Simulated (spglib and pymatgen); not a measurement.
Film: Ho2Pt, Pnma (No. 62), a = 7.0807 Å, b = 4.7352 Å, c = 8.7229 Å, α = β = γ = 90.00°.

Substrate: Pt, Fm-3m (No. 225), a = b = c = 3.9432 Å, α = β = γ = 90.00°; face (111).

How well do low-index faces of Ho2Pt match Pt (111)? Give a small common cell within about 3 % in length and 1 % in angle.

Several could match; the one computed here: lattice matching after Zur and McGill, cells up to 250 Å², about 3 % in length and 1 % in angle, strain as put on the film; geometry alone, chemistry at the interface ignored.

| film face | film meshes | substrate meshes | area (Å²) | side 1 (Å) | side 2 (Å) | angle (°) | strain 1 (%) | strain 2 (%) |
|---|---|---|---|---|---|---|---|---|
| (100) | 5 | 31 | 208.7 | 12.78 | 16.96 | 74.4 | -0.8 | +1.7 |
| (010) | 4 | 35 | 235.6 | 13.94 | 18.28 | 67.6 | -1.6 | -2.9 |
| (001) | 2 | 10 | 67.3 | 4.83 | 13.94 | 90.0 | +2.0 | -1.6 |
| (110) | none | – | – | – | – | – | – | – |

Pt: Structure: Materials Project mp-126, relaxed with DFT.

Structure: Materials Project mp-1102104, relaxed with DFT. By spglib and pymatgen, symprec 0.01 Å.
